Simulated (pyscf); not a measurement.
Optimised with ωB97X-D3(BJ)/def2-SVP in PySCF.

Task: HO–SiH₂–Cl (SMILES O[SiH2]Cl) + H• (SMILES [H]) → HO–SiH₂• (SMILES O[SiH2]) + HCl (SMILES Cl)
Surface: doublet. Broken: Cl–Si. Formed: Cl–H. Give ΔE‡ and ΔE from ωB97X-D3(BJ)/def2-TZVP, relative to the separated reactants.

Result: ΔE‡ = 26.0 kcal/mol, ΔE = +13.8 kcal/mol. CCSD(T)/def2-TZVPP + ΔMP2(QZVPP) gives 23.9 kcal/mol and +9.7 kcal/mol. Zero-point energy shifts the barrier by +0.5 kcal/mol. It is an atom transfer, with an imaginary mode of 709i cm⁻¹. This is the saddle that the search found; another between the same sides may lie lower. The angle at the transferred Cl is 179°. The CCSD(T) − MP2 part came from the unnamed code, without density fitting, on the same reference.
